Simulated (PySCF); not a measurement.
Gas-phase reaction: C₄H₁₀ (isobutane) + 3 H₂ → 4 CH₄

Method: PySCF energies (xtb for GFN2) plus ideal-gas RRHO corrections (1 bar). 'Table' is the NASA 1993 thermochemical table (part measured, part estimated). † marks an energy on the PBE0/def2-TZVP geometry and frequencies; other levels use their own. MP2 and CCSD(T) freeze the core. 6-31G* has spherical d functions here. All species are closed-shell singlets. B3LYP is the form with VWN-RPA correlation. MP2 isn't extrapolated to the basis-set limit; its ΔH°(298 K) is -158.2 kJ in def2-SVP and -156.4 kJ in def2-TZVPP. CCSD(T) isn't extrapolated to the basis-set limit. The harmonic model lacks anharmonicity and excited electronic states, which grow with temperature; levels with a mode under 35 cm⁻¹ are left out. Internal rotation in C₄H₁₀ (isobutane) is treated as a harmonic vibration of one conformer, which makes the entropy rough.

```csv
level,"ΔH°(298 K), kJ",minus table,"ΔG°(1600 K), kJ"
table,-163.4,-,-198.4
B3LYP/6-31G*,-187.4,-24.0,-223.2
BLYP/def2-TZVP†,-193.9,-30.5,-230.5
CCSD(T)/def2-SVP†,-165.4,-2.0,-202.0
GFN2-xTB,-166.9,-3.5,-193.3
MP2/def2-TZVPP†,-156.4,7.0,-193.0
PBE/def2-TZVP†,-172.6,-9.2,-209.2
PBE0/def2-SVP†,-175.2,-11.8,-211.8
```
